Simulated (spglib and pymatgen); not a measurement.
Space group P6₃ (No. 173); a = 8.6696 Å, b = 8.6696 Å, c = 5.4765 Å, α = 90.00°, β = 90.00°, γ = 120.00°

```tsv
atom	site	symmetry	x	y	z
Gd	6c	1	0.3559	0.0788	0.1988
B	2a	3..	0.0000	0.0000	0.3688
W	2b	3..	0.3333	0.6667	0.2416
O	6c	1	0.1250	0.1792	0.3602
O	6c	1	0.1321	0.5190	0.4690
O	6c	1	0.2038	0.4634	0.0345
```

Primitive lattice vectors (Å):
```
 8.6696   0.0000   0.0000
-4.3348   7.5081   0.0000
 0.0000   0.0000   5.4765
```

Problem. Compute the reciprocal basis b1, b2, b3 (a_i·b_j = 2π δ_ij).

Solution. rows in 1/Å:
```
0.7247  0.4184  0.0000
0.0000  0.8369  0.0000
0.0000  0.0000  1.1473
```

Zone volume 0.6958 Å⁻³.

Problem. How many irreducible k-points remain of a Γ-centred 4×4×4 mesh, with time reversal?

Solution. 12 of 64.

Structure: Materials Project mp-561177, relaxed with DFT. Worked out with spglib and pymatgen to 0.01 Å.
